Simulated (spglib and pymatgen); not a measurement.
Cs2LiPrCl6 in Fm-3m

Space group Fm-3m (No. 225); a = b = c = 10.818 Å, α = β = γ = 90.00°

| atom | site | symmetry | x | y | z |
|---|---|---|---|---|---|
| Cs | 8c | -43m | 0.2500 | 0.2500 | 0.2500 |
| Li | 4b | m-3m | 0.5000 | 0.5000 | 0.5000 |
| Pr | 4a | m-3m | 0.0000 | 0.0000 | 0.0000 |
| Cl | 24e | 4m.m | 0.0000 | 0.0000 | 0.2551 |

**Question.** Do the factor-group analysis of the Γ-point phonons.

**Answer.** Point group m-3m, 10 atoms in the primitive cell, 30 modes. Γ = A1g + Eg + T1g + 2T2g + 5T1u + T2u. Acoustic: T1u. IR active: 4T1u. Raman active: A1g + Eg + 2T2g. Silent: T1g + T2u. (Labels as in phonopy's character tables, standard setting.)

The structure is the DFT-relaxed one (GGA, GGA+U or r2SCAN) of Materials Project entry mp-1111836. By spglib and pymatgen, symprec 0.01 Å.
